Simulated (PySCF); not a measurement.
Gas-phase reaction: SiF2(OH)2 + 2 SiHF = SiO2 + 2 SiH2F2

Computed with PySCF and rigid-rotor harmonic-oscillator thermochemistry at 1 bar. † marks an energy on the PBE0/def2-TZVP geometry and frequencies; other levels use their own. CCSD(T) freezes the core. All species are closed-shell singlets. No R ln 2 is added for the mirror-image form of SiF2(OH)2. SiF2(OH)2, SiHF: computed as isolated molecules; such fragments, hydroxides, amides, oligomers or adducts are transient or little studied in the gas. CCSD(T) isn't extrapolated to the basis-set limit; its ΔH°(298 K) is -22.4 kJ in def2-SVP and -33.3 kJ in def2-TZVPP. The harmonic model lacks anharmonicity and excited electronic states, which grow with temperature; levels with a mode under 35 cm⁻¹ are left out. Internal rotation in SiF2(OH)2 is treated as a harmonic vibration of one conformer, which makes the entropy rough. Warning, large T1 diagnostic: SiO2 (CCSD(T)/def2-SVP†).

ΔH° and ΔS° at 298 K: CCSD(T)/def2-SVP† -22 kJ, -47 J/K; PBE/def2-TZVP† -62 kJ, -47 J/K; PBE0/def2-TZVP -35 kJ, -47 J/K; r2SCAN/def2-TZVP† -75 kJ, -47 J/K.

Problem. With the heat capacities included, give log10 K (1 bar) at 600, 1200, 1800, 2000, 2500 K from CCSD(T)/def2-SVP†, PBE/def2-TZVP†, PBE0/def2-TZVP, r2SCAN/def2-TZVP†.

Solution. 
```
T (K)  CCSD(T)/def2-SVP†  PBE/def2-TZVP†  PBE0/def2-TZVP  r2SCAN/def2-TZVP†
-----  -----------------  --------------  --------------  -----------------
600                 -0.7             2.8             0.4                4.0
1200                -1.8            -0.1            -1.3                0.5
1800                -2.1            -1.0            -1.8               -0.6
2000                -2.2            -1.2            -1.9               -0.8
2500                -2.3            -1.5            -2.0               -1.2
```
